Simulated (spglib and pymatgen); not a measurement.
Film: NaTcO3, Pm-3m (No. 221), a = b = c = 3.8154 Å, α = β = γ = 90.00°.

Substrate: Si, Fd-3m, origin choice 1 (No. 227), a = b = c = 5.4437 Å, α = β = γ = 90.00°; face (001).

Task: Find a small coincidence cell for low-index faces of NaTcO3 on Si (001), and its misfit.

Result: Several could match; the one computed here: lattice matching after Zur and McGill, cells up to 250 Å², about 3 % in length and 1 % in angle, strain as put on the film; geometry alone, chemistry at the interface ignored.

```tsv
film face	film meshes	substrate meshes	area (Å²)	side 1 (Å)	side 2 (Å)	angle (°)	strain 1 (%)	strain 2 (%)
(001)	1	1	14.8	3.85	3.85	90.0	+0.9	+0.9
(110)	5	7	103.7	3.85	26.94	90.0	+0.9	-0.1
(111)	3	5	74.1	5.44	13.88	78.7	+0.9	-2.8
(211)	4	10	148.2	5.44	27.22	90.0	+0.9	+3.0
```

Si: The structure is the DFT-relaxed one (GGA, GGA+U or r2SCAN) of Materials Project entry mp-149.

The structure is the DFT-relaxed one (GGA, GGA+U or r2SCAN) of Materials Project entry mp-977176. By spglib and pymatgen, symprec 0.01 Å.
